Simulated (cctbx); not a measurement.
**Solving a structure by charge flipping**

Cell a = 7.3470 Å, b = 7.3470 Å, c = 6.9650 Å, α = 90.00°, β = 90.00°, γ = 90.00°; space group P4_2/mnm (no. 136); content Hf8 Cd8 Rh4.

Simulated single-crystal data (cctbx): Mo Kα, λ = 0.71073 Å, to d = 0.75 Å, 80 % of the full sphere, strongest reflection 20000 counts, noise from counting, a 3 % proportional error and a noise floor of 15 counts (s.d.); no absorption.

2 earlier starts (other random phases, and plain and normalised amplitudes in turn) led nowhere (symmetry correlation 0.74 and 0.78).

Charge flipping in P1 on normalised amplitudes to 0.8 Å, δ = 1.2 σ, 30 % of the reflections treated as weak, 450 cycles:

```text
cycle      R  skewness
    0  0.591     0.25
   37  0.496     1.95
   74  0.434     2.93
  111  0.433     2.85
  148  0.438     2.84
  185  0.459     2.75
  222  0.439     2.75
  259  0.440     2.75
  296  0.419     2.77
  333  0.434     2.74
  370  0.444     2.90
  407  0.440     2.71
  444  0.426     2.91
origin shift          correlation  skewness
 0.460  0.964  0.323      0.794      2.25
 0.453 -0.010  0.085      0.788      0.97
 0.397  0.020  0.095      0.773      0.67
 0.402  0.015  0.343      0.772      0.63
taken: symmetry correlation 0.794, skewness 2.25
peak      x       y       z  mult  height/sigma
Q1    0.1950  0.1950  0.5000    4     13.4
Q2    0.1432  0.1432  0.0000    4      7.5
Q3    0.1155  0.8845  0.3032    8      6.3
Q4    0.0000  0.5000  0.2500    4      3.6
Q5    0.1636  0.7341  0.2316   16      3.2
Q6    0.0170  0.1970  0.5000    8      2.6
Q7    0.2473  0.2473  0.1626    8      2.6
Q8    0.0342  0.6331  0.5000    8      2.6
Q9    0.1274  0.8726  0.1116    8      2.5
```

The origin is taken among those within 0.04 of the best correlation, by the skewness of the map.

It took 0.76 s on 1 thread of Arm Neoverse N1, with other jobs on the host, peak memory 0.08 GiB.

Q: Assign the peaks.

Heights go roughly as Z and multiplicities must add up to the content. First model: Q1 = Hf1 (4 in the cell, height 13.4), Q2 = Hf2 (4 in the cell, height 7.5), Q3 = Cd1 (8 in the cell, height 6.3) and Q4 = Rh1 (4 in the cell, height 3.6). Against the true structure, Q1 is Hf, Q2 is Hf, Q3 is Cd and Q4 is Rh; the other peaks are not atoms.

Least squares on F², isotropic:

```text
Rint 0.032, 279 unique reflections to 0.75 A
cycle     R1     wR2    GooF  max shift (A)
   1  0.2215  0.4615  26.245   0.09452
   2  0.0081  0.0167   0.949   0.00000
final R1 0.0081 wR2 0.0167 GooF 0.949  parameters 8  data/parameter 34.9
atom        x        y        z      Ueq    occ   su(xyz)  su(Uiso or U11)
Hf1    0.19238  0.19238  0.50000   0.0025  1.000  0.00002  0.0001
Hf2    0.14831  0.14831  0.00000   0.0028  1.000  0.00002  0.0001
Cd1    0.12442  0.87558  0.30585   0.0033  1.000  0.00004  0.0001
Rh1    0.00000  0.50000  0.25000   0.0031  1.000  0.00000  0.0001
difference map: max 0.92 min -1.10 rms 0.24
Q1    0.0317  0.9683  0.3956    8    0.96  1.15 A from Cd1
Q2    0.0000  0.0000  0.5000    2    0.89  1.87 A from Cd1
Q3    0.0000  0.0000  0.0000    2    0.84  1.54 A from Hf2
Q4    0.0316  0.0316  0.1692    8    0.80  1.64 A from Cd1
Q5    0.0414  0.8533  0.5000    8    0.70  1.49 A from Cd1
```

Anisotropic refinement:

```text
Rint 0.032, 279 unique reflections to 0.75 A
cycle     R1     wR2    GooF  max shift (A)
   1  0.0091  0.0190   1.097   0.00005
   2  0.0080  0.0161   0.932   0.00000
final R1 0.0080 wR2 0.0161 GooF 0.932  parameters 16  data/parameter 17.4
atom        x        y        z      Ueq    occ   su(xyz)  su(Uiso or U11)
Hf1    0.19238  0.19238  0.50000   0.0025  1.000  0.00002  0.0001
Hf2    0.14832  0.14832  0.00000   0.0028  1.000  0.00002  0.0001
Cd1    0.12442  0.87558  0.30586   0.0033  1.000  0.00004  0.0001
Rh1    0.00000  0.50000  0.25000   0.0030  1.000  0.00000  0.0001
difference map: max 0.91 min -1.07 rms 0.23
Q1    0.0301  0.9699  0.3961    8    0.93  1.16 A from Cd1
Q2    0.0000  0.0000  0.5000    2    0.88  1.87 A from Cd1
Q3    0.0000  0.0000  0.0000    2    0.82  1.54 A from Hf2
Q4    0.0311  0.0311  0.1680    8    0.78  1.64 A from Cd1
Q5    0.0355  0.8469  0.5000    8    0.71  1.52 A from Cd1
Q6    0.0779  0.2542  0.0000    8    0.69  0.93 A from Hf2
```

**Reading.** The refinement ends at R1 = 0.0080, wR2 = 0.0161, GooF = 0.93, with difference density between -1.07 and 0.91 e/Å³. Every site matches the true model in element, within 0.001 Å r.m.s., up to an allowed shift of origin.

True model:

| atom | mult. | x | y | z | Ueq (Å²) |
| --- | --- | --- | --- | --- | --- |
| Hf1 | 4 | 0.1924 | 0.1924 | 1/2 | 0.0025 |
| Hf2 | 4 | 0.3517 | 0.6483 | 1/2 | 0.0028 |
| Cd1 | 8 | 0.1244 | 0.8756 | 0.6941 | 0.0034 |
| Rh1 | 4 | 0 | 1/2 | 3/4 | 0.0032 |

The model was made for the exercise: a known structure type with other elements put in, its volume estimated, not relaxed; displacement parameters are assumed.

[Middle refinement cycles are left out of these outputs.]

[Logs are printed without paths, hosts, clocks, repeated set-up lines and the standing remarks that a program may print on its own settings, such as how far it seeks lower states.]
